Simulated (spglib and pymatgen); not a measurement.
Film: CeAl2Pd5, I4/mmm (No. 139), a = b = 4.1631 Å, c = 14.9187 Å, α = β = γ = 90.00°.

Substrate: Ge, Fd-3m, origin choice 1 (No. 227), a = b = c = 5.6749 Å, α = β = γ = 90.00°; face (001).

Task: Find a small coincidence cell for low-index faces of CeAl2Pd5 on Ge (001), and its misfit.

Result: This is not unique; one that fits is lattice matching after Zur and McGill, cells up to 250 Å², about 3 % in length and 1 % in angle, strain as put on the film; geometry alone, chemistry at the interface ignored.

```json
[
 {"film face": "(001)", "film meshes": "8", "substrate meshes": "9", "area (Å²)": "144.9", "side 1 (Å)": "12.04", "side 2 (Å)": "12.04", "angle (°)": "90.0", "strain 1 (%)": "+2.2", "strain 2 (%)": "+2.2"},
 {"film face": "(100)", "film meshes": "none", "substrate meshes": "–", "area (Å²)": "–", "side 1 (Å)": "–", "side 2 (Å)": "–", "angle (°)": "–", "strain 1 (%)": "–", "strain 2 (%)": "–"},
 {"film face": "(110)", "film meshes": "none", "substrate meshes": "–", "area (Å²)": "–", "side 1 (Å)": "–", "side 2 (Å)": "–", "angle (°)": "–", "strain 1 (%)": "–", "strain 2 (%)": "–"},
 {"film face": "(101)", "film meshes": "7", "substrate meshes": "14", "area (Å²)": "225.4", "side 1 (Å)": "12.69", "side 2 (Å)": "17.95", "angle (°)": "81.9", "strain 1 (%)": "-2.2", "strain 2 (%)": "+2.1"}
]
```

Ge: Coordinates from mp-32 of the Materials Project (computed, not measured).

The structure is the DFT-relaxed one (GGA, GGA+U or r2SCAN) of Materials Project entry mp-1025445. Worked out with spglib and pymatgen to 0.01 Å.
